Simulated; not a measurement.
# 1T-GeClI bilayer (AA) in a perpendicular field

Wanted: the out-of-plane response of the 1T-GeClI bilayer (AA). A positive field points along +c.

Calculated with an electronic-structure code; plane-wave DFT, PBE-D3(BJ), built-in PAW, in the first sound run; inputs show where later runs differ.

Report form: the programs' logs are mostly left out.

### Step 1. Starting point

The cell holds 6 atoms: 2 I, 2 Ge and 2 Cl. Cell: a = 3.684 Å, b = 3.684 Å, c = 46.602 Å, α = 90.0°, β = 90.0°, γ = 120.0°. Regions: layer 1: 1T-GeClI, 3 atoms (1 I, 1 Ge and 1 Cl); layer 2: 1T-GeClI, 3 atoms (1 I, 1 Ge and 1 Cl). Vacuum lies along c.

As a file:

```cif
data_structure
_symmetry_space_group_name_H-M 'P 1'
_symmetry_Int_Tables_number 1
_cell_length_a 3.6843
_cell_length_b 3.6843
_cell_length_c 46.6016
_cell_angle_alpha 90.000
_cell_angle_beta 90.000
_cell_angle_gamma 120.000
_cell_volume 547.82
loop_
_atom_site_label
_atom_site_type_symbol
_atom_site_fract_x
_atom_site_fract_y
_atom_site_fract_z
_atom_site_occupancy
I1 I 0.66667 0.33333 0.41629 1
Ge2 Ge 0.00000 0.00000 0.44647 1
Cl3 Cl 0.33333 0.66667 0.46567 1
I4 I 0.66667 0.33333 0.53433 1
Ge5 Ge 0.00000 0.00000 0.56451 1
Cl6 Cl 0.33333 0.66667 0.58371 1
```

### Step 2. Relaxation

The starting cell is a guess, so the in-plane lattice and the atoms are relaxed first, with the slab cut off from its images along the normal.

input.yaml

```yaml
crystal:
  lattice:
    - [3.68427, 0.0, 0.0]
    - [-1.842135, 3.1906714144, 0.0]
    - [0.0, 0.0, 46.6016002685]
  atoms:
    - { symbol: I, position: [0.6666666667, 0.3333333333, 0.4162947171] }
    - { symbol: Ge, position: [0.0, 0.0, 0.4464733576] }
    - { symbol: Cl, position: [0.3333333333, 0.6666666667, 0.4656664151] }
    - { symbol: I, position: [0.6666666667, 0.3333333333, 0.5343335849] }
    - { symbol: Ge, position: [0.0, 0.0, 0.5645122255] }
    - { symbol: Cl, position: [0.3333333333, 0.6666666667, 0.5837052829] }
  periodic: [true, true, false]
kpoints:
  mp_grid: { grid: [12, 12, 1] }
hamiltonian:
  xc: pbe
  dispersion: d3bj
scf:
  occupations: { method: fermi_dirac, width: 0.05 }
  convergence: { dr2_threshold: 1.0e-09 }
relax:
  f_tol: 0.004
  max_steps: 90
  cell: {}
output:
  write_potential: true
  write_density: true
  volumetric_format: npy
```

Launch:

```sh
> dft run input.yaml --threads 4 --pin off --max-ram 6144MiB --backend cpu --events-out ev --progress --plain --runs-dir out
```

Wall time 1.7 min (4 threads of Intel Xeon Platinum 8559C (Emerald Rapids), shared host); peak memory 1.4 GiB.

Relaxation path:

```
step  energy less that of the first step (eV)  largest force component (eV/Å)  volume (Å³)
   1                                   0.0000                          5.9043       547.82
   2                                  -3.4943                          3.1641       564.00
   3                                  -5.3535                          1.7341       593.57
   4                                  -6.1446                          0.6601       623.69
   5                                  -6.4070                          0.2346       683.51
   6                                  -6.4398                          0.0936       663.02
   7                                  -6.4403                          0.0216       663.16
   8                                  -6.4404                          0.0011       663.28
  9*                                  -6.4522                          0.0012       663.28
  10                                  -6.4529                          0.0018       666.71
  11                                  -6.4529                          0.0010       668.14
 12*                                  -6.4530                          0.0010       668.14
```

Relaxation steps marked * repeat the geometry before them on a plane-wave basis chosen anew for their cell, so energy and pressure can jump there.

The run keeps the 6 symmetry operations that it works with, so distortions that break them were not tested.

```csv
cell as run,before,after,change
a (Å),3.684,4.069,+10.4 %
b (Å),3.684,4.069,+10.4 %
```

The atoms that moved most (Å, along periodic axes as changes of fractional coordinates times the final cell, across vacuum about the mean position):

| atom | dx | dy | dz | length |
| --- | --- | --- | --- | --- |
| Cl6 | 0.000 | 0.000 | 0.891 | 0.891 |
| I1 | 0.000 | 0.000 | -0.880 | 0.880 |
| Ge2 | 0.000 | 0.000 | -0.443 | 0.443 |
| Ge5 | 0.000 | 0.000 | 0.429 | 0.429 |
| Cl3 | 0.000 | 0.000 | 0.011 | 0.011 |
| I4 | 0.000 | 0.000 | -0.009 | 0.009 |

Final coordinates:

```xyz
6
Lattice="4.0688 0.0000 0.0000 -2.0344 3.5237 0.0000 0.0000 0.0000 46.6016" Properties=species:S:1:pos:R:3
I     2.0344    1.1746   18.5196
Ge    0.0000    0.0000   20.3639
Cl    0.0000    2.3491   21.7123
I     2.0344    1.1746   24.8921
Ge    0.0000    0.0000   26.7362
Cl    0.0000    2.3491   28.0927
```

Numbers from this step:

* gap on the k-mesh: 1.952 eV

The lattice constant a goes from 3.684 to 4.069 Å.

### Step 3. Single point, field 0

A sawtooth potential applies the field, turning back in the middle of the vacuum. With the dipole correction the typed value is the field outside the slab. The induced dipole is small, so the SCF threshold is tight.

The cell differs from the one that the last finished run ended in (c 46.602 → 27.573 Å).

input.yaml

```yaml
crystal:
  lattice:
    - [4.0688086431, 0.0, 0.0]
    - [-2.0344043215, 3.523691648, 0.0]
    - [0.0, 0.0, 27.5731129745]
  atoms:
    - { symbol: I, position: [0.6666666667, 0.3333333333, 0.3264049296] }
    - { symbol: Ge, position: [0.0, 0.0, 0.3932920747] }
    - { symbol: Cl, position: [0.3333333333, 0.6666666667, 0.4421957788] }
    - { symbol: I, position: [0.6666666667, 0.3333333333, 0.5575188517] }
    - { symbol: Ge, position: [0.0, 0.0, 0.6243989412] }
    - { symbol: Cl, position: [0.3333333333, 0.6666666667, 0.6735950704] }
kpoints:
  mp_grid: { grid: [18, 18, 1] }
  band_path:
    path: [[0, 0, 0], [0.5, 0, 0], [0.33333333, 0.33333333, 0], [0, 0, 0]]
    npoints: 16
hamiltonian:
  xc: pbe
  dispersion: d3bj
scf:
  occupations: { method: fermi_dirac, width: 0.02585 }
  convergence: { dr2_threshold: 1.0e-10 }
efield:
  axis: 3
  dipole_correction: true
  ramp_position: 0.97
  ramp_width: 0.06
  amplitude: 0
output:
  dos: { projected: true, e_range: [-6, 5] }
  bader: true
  write_potential: true
  write_density: true
  volumetric_format: npy
  elf: true
```

It took 24 s on 4 threads; peak memory 1.2 GiB; 94 s of CPU time.

This step gave:

* gap on the k-mesh: 1.947 eV
* dipole along the normal: -0.1094 e·Å
* gap along the path: 1.937 eV
* smallest direct gap along the path: 2.272 eV
* step between the vacuum levels: 1.381 eV
* ionisation energy, upper face: 6.809 eV
* electron affinity, upper face: 4.871 eV
* ionisation energy, lower face: 5.428 eV
* gap, the smaller of path and mesh: 1.937 eV

Running mean over a fixed 2.7 Å (it still follows the layers) of the planar mean; the ramp of the sawtooth is left out. The electron's electrostatic potential energy less the Fermi level by z:

z (Å), electron's electrostatic potential energy less the Fermi level (eV) and a bar from the least value:
```
        4       4.42 ##########################
        5       4.42 ##########################
        6       4.37 ##########################
        7       3.45 #######################
        8       1.04 ################
        9      -1.48 ########
       10      -3.45 ##
       11      -4.15 
       12      -2.64 #####
       13       0.61 ##############
       14       1.81 ##################
       15       0.06 #############
       16      -2.38 #####
       17      -3.23 ###
       18      -3.03 ###
       19       0.42 ##############
       20       3.86 ########################
       21       5.70 ##############################
       22       5.80 ##############################
       23       5.80 ##############################
       24       5.80 ##############################
```

The density of states has structure finer than the step of the table below, so its rows give means over 0.2 eV, whole bins alone (the curve runs from -6 to 2.9 eV). Peaks (eV: height): -3.46: 23.2, -3.35: 12.7, -2.44: 10.6, -2.28: 16.2, -1.73: 14.4, 2.41: 13.9, 2.77: 25.0.

Table of density of states by energy, zero at the Fermi level of the run, which the smearing sets inside the gap; means over each step:

```
energy (eV)  density of states (states/eV a cell)
       -5.8                                     0
       -5.6                                 0.886
       -5.4                                  3.23
       -5.2                                  1.98
       -5.0                                  2.91
       -4.8                                  4.26
       -4.6                                  6.75
       -4.4                                  5.78
       -4.2                                  7.34
       -4.0                                  5.43
       -3.8                                  5.22
       -3.6                                  4.53
       -3.4                                  8.96
       -3.2                                  7.22
       -3.0                                  5.39
       -2.8                                  3.40
       -2.6                                  5.29
       -2.4                                  8.00
       -2.2                                  7.49
       -2.0                                  5.19
       -1.8                                  7.47
       -1.6                                  2.97
       -1.4                                  2.45
       -1.2                                  4.40
       -1.0                                  2.30
       -0.8                                     0
       -0.6                                     0
       -0.4                                     0
       -0.2                                     0
        0.0                                     0
        0.2                                     0
        0.4                                     0
        0.6                                     0
        0.8                                     0
        1.0                                 0.161
        1.2                                 0.777
        1.4                                  1.81
        1.6                                  2.08
        1.8                                  3.38
        2.0                                  4.66
        2.2                                  5.12
        2.4                                  7.13
        2.6                                  6.95
        2.8                                  10.1
```

Projected DOS per atom over height of the atomic layer and energy from the Fermi level. Layers: I Ge Cl I Ge Cl from below.

Ten even steps from '0' (0.00 states/eV) to '9' (3.19 states/eV), each cell a mean:
```
292171
181040
160020
040000
000000
000000
000000
000000
000000
000211
000412
423501
411803
501604
904102
503217
103126
217124
126223
114000
223000
000000
```
Columns: height of the atomic layer (Å) from 9 to 18.6 (not evenly spaced); rows upwards: energy from the Fermi level (eV) from -5.96 to 2.86.

Electronic bands along the path, in eV, zero at the Fermi level of the run, which the smearing sets inside the gap:

| point | band 35 | band 36 | band 37 | band 38 | band 39 | band 40 | band 41 | band 42 |
| --- | --- | --- | --- | --- | --- | --- | --- | --- |
| Γ | -2.01 | -1.41 | -1.35 | -1.35 | 0.93 | 1.64 | 1.78 | 1.78 |
| halfway | -2.35 | -1.83 | -1.69 | -1.13 | 1.32 | 2.07 | 2.31 | 2.60 |
| M | -2.61 | -2.24 | -1.96 | -1.73 | 1.67 | 2.40 | 2.62 | 2.70 |
| halfway | -2.45 | -2.36 | -1.92 | -1.30 | 2.19 | 2.40 | 2.74 | 2.96 |
| K | -2.57 | -2.27 | -1.84 | -1.12 | 2.11 | 2.79 | 2.85 | 2.91 |
| halfway | -2.33 | -2.04 | -1.69 | -1.02 | 1.74 | 2.14 | 2.42 | 2.68 |
| Γ | -2.01 | -1.41 | -1.35 | -1.35 | 0.93 | 1.64 | 1.78 | 1.78 |

Valence density in the ca plane at fractional y = 0.000, with atoms of Ge within 0.2 Å of it. It is the smooth field of the valence electrons, not physical close to the nuclei.

Ten steps, logarithmic in the rise over the least value, from '0' (0 e/Å³) to '9' (40 e/Å³), each cell a mean:
```
00000000000000000025873100000000000137852000
00000000000000000012331000000000000013321000
00000000000000000001110000000000000001110000
00000000000000011000000000000000010000000000
00000000000000111000000000000000111000000000
00000000000000111100000010000000111000000110
00000000000000111000000000000000111000000000
00000000000000000000000000000000000000000000
00000000000000000011221000000000000011211000
00000000000000000013652100000000000125641000
00000000000000000026983100000000000138962000
```
Columns run along c (16.0 Å, from fractional 0.13 to 0.71 of the cell), rows up along a (4.1 Å). Atoms in or near the plane, at fractional coordinates: Ge at (0.39, 0.00), Ge at (0.62, 0.00).

Electrostatic potential energy in the ca plane at fractional y = 0.000, with atoms of Ge within 0.2 Å of it. With pseudopotentials it is smooth inside the atoms' cores, unlike the true potential.

Ten even steps from '0' (-34 eV) to '9' (5 eV), each cell a mean:
```
99999999999999999740001689999999998620003799
99999999999999999863114799999999999751126899
99999999999999999887667899999999999886678999
99999999999999888888888999999999888998889999
99999999999999877899999999999998878899999999
99999999999998877899999999999998778899999999
99999999999999888899999999999998888999999999
99999999999999988888778999999999989888788999
99999999999999999875346899999999999864357899
99999999999999999851002789999999998730014899
99999999999999999730000589999999998610003799
```
Columns run along c (16.0 Å, from fractional 0.13 to 0.71 of the cell; values clipped at the 3rd and 97th percentile), rows up along a (4.1 Å). Atoms in or near the plane, at fractional coordinates: Ge at (0.39, 0.00), Ge at (0.62, 0.00).

ELF in the ca plane at fractional y = 0.000, with atoms of Ge within 0.2 Å of it. It is the smooth field of the valence electrons, not physical close to the nuclei.

Ten even steps from '0' (0.00) to '9' (0.75), each cell a mean:
```
00000000000000001353015530000000002441025520
00000000000001222355445420000011222454455310
00000000000135665444543222100135665445543222
00000000001468998742222466410268998632223566
00000000012589999852114798610279999741126898
00000000013689999962015899610289999841036999
00000000002579999852113677510279999731124787
00000000001257887544433344200157886444333344
00000000000013443345555311000023443455554211
00000000000000011354225520000000112453245410
00000000000000001452004641000000002440115520
```
Columns run along c (16.0 Å, from fractional 0.13 to 0.71 of the cell), rows up along a (4.1 Å). Atoms in or near the plane, at fractional coordinates: Ge at (0.39, 0.00), Ge at (0.62, 0.00).

The gap is 1.94 eV, with the valence edge 6.81 eV and the conduction edge 4.87 eV under the upper vacuum level. Spin-orbit coupling, left out in this run, matters for the bands of elements this heavy.

### Step 4. Atoms held, field 0.05 V/Å

Changes to input.yaml since step 3:

```diff
@@ -28,6 +28,4 @@
   ramp_width: 0.06
-  amplitude: 0
+  amplitude: 0.05
 output:
-  dos: { projected: true, e_range: [-6, 5] }
-  bader: true
   write_potential: true
@@ -35,2 +33 @@
   volumetric_format: npy
-  elf: true
```

Wall time 18 s (4 threads); peak memory 1.2 GiB; 71 s of CPU time.

The dipole is -0.0704 e·Å, 0.0390 e·Å from its value without field, and the gap 1.866 eV.

### Step 5. Single point, field -0.05 V/Å

Changes to input.yaml since step 4:

```diff
@@ -28,3 +28,3 @@
   ramp_width: 0.06
-  amplitude: 0.05
+  amplitude: -0.05
 output:
```

Wall time 18 s (4 threads); peak memory 1.2 GiB.

The dipole is -0.148 e·Å, -0.0390 e·Å from its value without field, and the gap 2.009 eV.

### Step 6. Single point, field 0.1 V/Å

Changes to input.yaml since step 5:

```diff
@@ -28,3 +28,3 @@
   ramp_width: 0.06
-  amplitude: -0.05
+  amplitude: 0.1
 output:
```

It took 19 s on 4 threads; peak memory 1.2 GiB.

The dipole is -0.0314 e·Å, 0.0781 e·Å from its value without field, and the gap 1.794 eV.

### Step 7. Single point, field 0.2 V/Å

Changes to input.yaml since step 6:

```diff
@@ -28,3 +28,3 @@
   ramp_width: 0.06
-  amplitude: 0.1
+  amplitude: 0.2
 output:
```

Run time: 19 s. Hardware: 4 threads; peak memory 1.2 GiB; 72 s of CPU time.

The dipole is 0.0469 e·Å, 0.156 e·Å from its value without field, and the gap 1.651 eV.

### Step 8. Atoms held, field 0.3 V/Å

Changes to input.yaml since step 7:

```diff
@@ -28,4 +28,6 @@
   ramp_width: 0.06
-  amplitude: 0.2
+  amplitude: 0.3
 output:
+  dos: { projected: true, e_range: [-6, 5] }
+  bader: true
   write_potential: true
@@ -33 +35,2 @@
   volumetric_format: npy
+  elf: true
```

Elapsed: 27 s, on 4 threads; peak memory 1.2 GiB; 1.7 min of CPU time.

The dipole is 0.125 e·Å, 0.235 e·Å from its value without field, and the gap 1.509 eV.

### Step 9. Response, atoms held

This step: plane-wave DFT, PBE-D3(BJ), built-in PAW; response to a field along the normal, atoms held.

The dipoles give the slope, and the difference of two potentials shows where the field is screened.

This step gave:

```
equivalent conductor thickness p/(ε₀AE) : 9.850 Å
distance between the outer atoms        : 9.573 Å
```

Table of dipole of the cell by applied field:

| applied field (V/Å) | dipole of the cell (e·Å) |
| --- | --- |
| -0.050 | -0.148 |
| 0.000 | -0.109 |
| 0.050 | -0.0704 |
| 0.100 | -0.0314 |
| 0.200 | 0.0469 |
| 0.300 | 0.125 |

Local field over the applied field, running mean. From the potentials at -0.05 and 0.05 V/Å; running mean over 2.5 Å. Local field over applied field against z:

z (Å), local field over applied field and a bar:
```
      4.5      0.998 ##############################
      5.0      0.995 ##############################
      5.5      0.986 ##############################
      6.0      0.959 #############################
      6.5      0.897 ###########################
      7.0      0.778 #######################
      7.5      0.616 ##################
      8.0      0.437 ############
      8.5      0.270 #######
      9.0      0.142 ###
      9.5      0.079 #
     10.0      0.062 
     10.5      0.067 
     11.0      0.093 #
     11.5      0.142 ###
     12.0      0.222 #####
     12.5      0.327 ########
     13.0      0.418 ###########
     13.5      0.450 ############
     14.0      0.418 ###########
     14.5      0.330 #########
     15.0      0.213 #####
     15.5      0.117 ##
     16.0      0.073 
     16.5      0.063 
     17.0      0.074 
     17.5      0.105 #
     18.0      0.165 ###
     18.5      0.268 #######
     19.0      0.417 ###########
     19.5      0.586 #################
     20.0      0.744 ######################
     20.5      0.872 ##########################
     21.0      0.950 ############################
     21.5      0.983 #############################
     22.0      0.995 ##############################
     22.5      0.999 ##############################
     23.0      1.000 ##############################
```

The induced electron density oscillates, so the rows of the table below give means over windows of 3.16 Å about each position, cut where the curve ends. Its maxima inside the range that stand out by 2 % of the span (Å: e/Å³ per V/Å): 7.9: 0.00350, 11.1: 3.9e-4, 14.4: 0.00286, 17.5: 3.6e-4. Its minima: 10.1: -5.3e-4, 12.9: -0.00242, 16.5: -5.2e-4, 19.4: -0.00320.

Electrons, planar mean, per unit field. The induced electron density by z; means over each step:

| z (Å) | induced electron density (e/Å³ per V/Å) |
| --- | --- |
| 5.60 | 3.1e-4 |
| 8.76 | 0.00131 |
| 11.92 | -9.6e-4 |
| 15.08 | 9.7e-4 |
| 18.24 | -0.00122 |
| 21.40 | -4.0e-4 |

The smaller of the gaps on the path and on the k-mesh, counted as 0 under 0.03 eV. Gap against applied field:

| applied field (V/Å) | gap (eV) |
| --- | --- |
| -0.050 | 2.01 |
| 0.000 | 1.94 |
| 0.050 | 1.87 |
| 0.100 | 1.79 |
| 0.200 | 1.65 |
| 0.300 | 1.51 |

By hand: between -0.05 and 0.05 V/Å the dipole changes by 0.07801 e·Å, a slope of 0.7801 e·Å²/V. A perfect conductor of thickness t has p = ε₀AEt, so t = 180.95 × 0.7801 / 14.337 = 9.85 Å (e/ε₀ = 180.95 V·Å, A in Å²).

The induced dipole is that of a conductor 9.85 Å thick.

(Part 1 of 2 ends here.)

[Logs are printed without paths, hosts, clocks, repeated set-up lines and the standing remarks that a program may print on its own settings, such as how far it seeks lower states.]

[Hosts, paths, dates, database ids (printed as entryN), source tags and the programs' standing remarks are cut or masked in the printed files.]

[Maps of the electrostatic potential energy from the program leave out the sawtooth potential of an applied field or a dipole correction, so their vacuum need not be flat; planar profiles and work functions include it.]

[The density of states shown here was stored with 400 of the rows of the run's finer table, so its peaks can read low, often by over a quarter, or be missed, and its means over a window can be off by a tenth or more.]
